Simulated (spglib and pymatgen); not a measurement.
```cif
data_Fe4O24Sm12
_chemical_formula_sum 'Sm12 Fe4 O24'
_space_group_name_H-M_alt 'Cmc21'
_space_group_IT_number 36
_space_group_name_Hall 'C 2c -2'
_cell_length_a 9.06758
_cell_length_b 11.37055
_cell_length_c 5.55050
_cell_angle_alpha 90.000
_cell_angle_beta 90.000
_cell_angle_gamma 90.000
loop_
_atom_site_label
_atom_site_type_symbol
_atom_site_symmetry_multiplicity
_atom_site_Wyckoff_symbol
_atom_site_fract_x
_atom_site_fract_y
_atom_site_fract_z
_atom_site_occupancy
Sm1 Sm 8 b 0.30725 0.10583 0.45733 1
Sm2 Sm 4 a 0.00000 0.10340 0.00228 1
Fe1 Fe 4 a 0.00000 0.30835 0.42594 1
O1 O 8 b 0.16002 0.01433 0.72907 1
O2 O 8 b 0.15581 0.23839 0.25193 1
O3 O 4 a 0.00000 0.45981 0.28148 1
O4 O 4 a 0.00000 0.71640 0.26100 1
```

Question: Treat the ions as point charges Sm +3, Fe +3, O -2: what are the Madelung potentials and the lattice sum per formula unit?

Answer: Ewald energy -319.01 eV per Sm3FeO6 (-30779 kJ/mol). Potentials: Sm (8b) -29.74 V, Sm (4a) -30.90 V, Fe (4a) -34.09 V, O (8b at 0.160, 0.014, 0.729) 20.86 V, O (8b at 0.156, 0.238, 0.252) 22.44 V, O (4a at 0.000, 0.460, 0.281) 22.68 V, O (4a at 0.000, 0.716, 0.261) 23.04 V (zero of potential: the cell average). This is the point-charge term alone, without repulsion, polarisation or covalency.

The structure is the DFT-relaxed one (GGA, GGA+U or r2SCAN) of Materials Project entry mp-1105484. (spglib and pymatgen; tolerance 0.01 Å.)
